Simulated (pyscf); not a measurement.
Optimised with ωB97X-D3(BJ)/def2-SVP in PySCF. Correlated levels are frozen-core, on RHF or UHF. ΔMP2 is the change of the MP2 total energy from the triple- to the quadruple-zeta basis.

**Question.** For the elementary gas-phase step `[F][Al]` [singlet] + `[ClH]` -> `[F][AlH][Cl]` (singlet surface; Cl–H broken, Al–Cl, Al–H formed), what barrier and reaction energy does CCSD(T)/def2-TZVPP + ΔMP2(QZVPP) give, measured from the separated reactants?

**Answer.** ΔE‡ = 23.4 kcal/mol, ΔE = -50.0 kcal/mol. Zero-point energy shifts the barrier by -0.9 kcal/mol. It is an insertion, with an imaginary mode of 1258i cm⁻¹. One saddle was located; it need not be the lowest between these sides. The CCSD(T) − MP2 part came from the unnamed code, without density fitting, on the same reference.
